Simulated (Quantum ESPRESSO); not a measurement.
Field gradients of Sr(AsO$_{3}$)$_{2}$ from the PAW reconstruction of the field gradient on a scalar-relativistic PBE ground state (a modified build of Quantum ESPRESSO, JTH datasets). The input of pw.x:

```
&CONTROL
  calculation = 'scf'
  prefix = 'x'
  pseudo_dir = './pseudo'
  outdir = './out'
  tprnfor = .true.
/
&SYSTEM
  ibrav = 0
  nat = 9
  ntyp = 3
  ecutwfc = 45
  ecutrho = 180
  occupations = 'fixed'
  nbnd = 42
/
&ELECTRONS
  conv_thr = 1e-11
/
ATOMIC_SPECIES
Sr 87.620 Sr.GGA_PBE-JTH.UPF
As 74.922 As.GGA_PBE-JTH.UPF
O 15.999 O.GGA_PBE-JTH.UPF
CELL_PARAMETERS angstrom
    4.878500029288     0.000000000000     0.000000000000
   -2.439250014644     4.224904957726     0.000000000000
    0.000000000000     0.000000000000     5.451070000000
ATOMIC_POSITIONS crystal
Sr     0.000000000000     0.000000000000     0.000000000000
As     0.333333333333     0.666666666667     0.500000000000
As     0.666666666667     0.333333333333     0.500000000000
O     -0.000000000000     0.616450000000     0.690600000000
O     -0.000000000000     0.383550000000     0.309400000000
O      0.383550000000     0.383550000000     0.690600000000
O      0.616450000000     0.616450000000     0.309400000000
O      0.616450000000     0.000000000000     0.690600000000
O      0.383550000000     0.000000000000     0.309400000000
K_POINTS automatic
5 5 4 0 0 0
```
The geometry is a computed Materials Project entry, not a measured one. It is Sr(AsO3)2 in P-31m; whether this form has been observed was not checked. Stability against distortions was not tested. Forces on the atoms reach 0.48 eV/Å at this level.

Vzz is the sum of three terms, each taken along its main axis: the smooth valence density, the ions (nucleus and frozen core) with the augmentation charges of all other spheres, and the all-electron minus smooth density in the atom's own sphere. The split hangs on the datasets.  Cores are frozen. Against all-electron runs on small test molecules, this scheme's |Vzz| missed by −8 % on As, −2 to +6 % on O. Sr had no test against all-electron runs. Where η passes 0.9 the sign of Vzz means little.

```
site             smooth valence density  ions and other spheres  own sphere  Vzz (a.u.)
---------------  ----------------------  ----------------------  ----------  ----------
Sr (atom 1)                      -0.159                   0.149         [?]         [?]
As (atoms 2, 3)                   0.191                  -0.187         [?]         [?]
```

**Question.** Some entries are withheld; supply them.

**Answer.** 
- Sr (atom 1), own sphere: -0.775
- Sr (atom 1), Vzz (a.u.): -0.785
- As (atoms 2, 3), own sphere: 0.107
- As (atoms 2, 3), Vzz (a.u.): 0.111
